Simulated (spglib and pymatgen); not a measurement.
# DyGePd: a form to analyse

Data:

```
CELL_PARAMETERS angstrom
     -2.16698    10.44797     3.74744
      2.16698   -10.44797     3.74744
      2.16698    10.44797    -3.74744
ATOMIC_POSITIONS crystal
  Dy 0.46540 0.46540 0.00000
  Dy 0.79650 0.46300 0.33350
  Dy 0.12950 0.46300 0.66650
  Dy 0.04920 0.54920 0.50000
  Dy 0.71000 0.54220 0.16780
  Dy 0.37440 0.54220 0.83220
  Ge 0.91060 0.84600 0.06460
  Ge 0.78140 0.84600 0.93540
  Ge 0.39530 0.16220 0.23310
  Ge 0.92910 0.16220 0.76690
  Ge 0.25020 0.84470 0.40550
  Ge 0.43920 0.84470 0.59450
  Pd 0.27650 0.17230 0.10420
  Pd 0.06810 0.17230 0.89580
  Pd 0.09970 0.83370 0.26600
  Pd 0.56770 0.83370 0.73400
  Pd 0.60400 0.17640 0.42760
  Pd 0.74880 0.17640 0.57240
```

Problem. What is the symmetry of this crystal? Give space group, standard cell and sites.

Solution. Orthorhombic, point group mm2, Pearson symbol oI36; the primitive cell holds 18 atoms. Sites, in one of the equivalent choices of origin:

Space group Imm2 (No. 44); a = 4.3340 Å, b = 20.8959 Å, c = 7.4949 Å, α = β = γ = 90.00°

```tsv
atom	site	symmetry	x	y	z
Dy	2a	mm2	0.0000	0.0000	0.4654
Dy	4d	m..	0.0000	0.3335	0.4630
Dy	2b	mm2	0.5000	0.0000	0.0492
Dy	4d	m..	0.0000	0.1678	0.5422
Ge	4d	m..	0.0000	0.0646	0.8460
Ge	4d	m..	0.0000	0.2331	0.1622
Ge	4d	m..	0.5000	0.0945	0.3447
Pd	4d	m..	0.0000	0.1042	0.1723
Pd	4d	m..	0.5000	0.2340	0.3337
Pd	4d	m..	0.0000	0.4276	0.1764
```

Coordinates from mp-1190104 of the Materials Project (computed, not measured). Worked out with spglib and pymatgen to 0.01 Å.
